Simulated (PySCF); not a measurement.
Gas-phase reaction: 4 (CH₃)₃SiH + 3 Si₂H₆ ⇌ 6 (CH₃)₂SiH₂ + i-Si₄H₁₀

Computed with PySCF and rigid-rotor harmonic-oscillator thermochemistry at 1 bar. † marks an energy on the PBE0/def2-TZVP geometry and frequencies. MP2 and CCSD(T) freeze the core. All species are closed-shell singlets. MP2 isn't extrapolated to the basis-set limit. CCSD(T) isn't extrapolated to the basis-set limit.

```
level               ΔH°(298 K), kJ
------------------  --------------
BLYP/def2-TZVP†                 -6
CCSD(T)/def2-SVP†                ?
HF/def2-TZVP†                   -6
MP2/def2-SVP†                    ?
PBE/def2-TZVP†                   ?
PBE0/def2-SVP†                 -11
ωB97M-V/def2-TZVP†              -4
```

Task: What belongs in the gaps?

Result: 
- CCSD(T)/def2-SVP†, ΔH°(298 K), kJ: -9
- MP2/def2-SVP†, ΔH°(298 K), kJ: -14
- PBE/def2-TZVP†, ΔH°(298 K), kJ: -7
